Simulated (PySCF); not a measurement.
AlCl2, SMILES [Al+]([Cl])[Cl], charge +1.

Geometry: ωB97X-D3(BJ)/def2-TZVP. The spin state was assumed, not searched. The isomer is the one that the SMILES or the coordinates give; other isomers of the formula were not compared.

Two levels are set side by side: TDDFT-PBE/def2-SVPD (PySCF) and TDDFT-M06-2X/def2-SVPD (PySCF). Vertical, same geometry. The lowest singlet is HOMO−1→LUMO 100 % with PBE and HOMO→LUMO 99 % with the other functional; states are paired by order. Differences are taken from unrounded values.

```
quantity                              TDDFT-PBE
------------------------------------  ---------
lowest singlet excitation (eV)             5.08
lowest triplet excitation (TDA) (eV)       4.79
```

These are the TDDFT-PBE values. What does TDDFT-M06-2X give? (An estimate is asked for; the answer gives what the named calculation found.)


| quantity | TDDFT-M06-2X | TDDFT-PBE minus TDDFT-M06-2X |
|---|---|---|
| lowest singlet excitation (eV) | 5.59 | -0.51 |
| lowest triplet excitation (TDA) (eV) | 5.30 | -0.51 |

Functionals without exact exchange tend to place singlet excitations lower, as here. Differences between two approximate levels are no errors against the true value.

Rough cost on one machine, each run with all the roots and properties that it gave: TDDFT-M06-2X against TDDFT-PBE about 20 times.
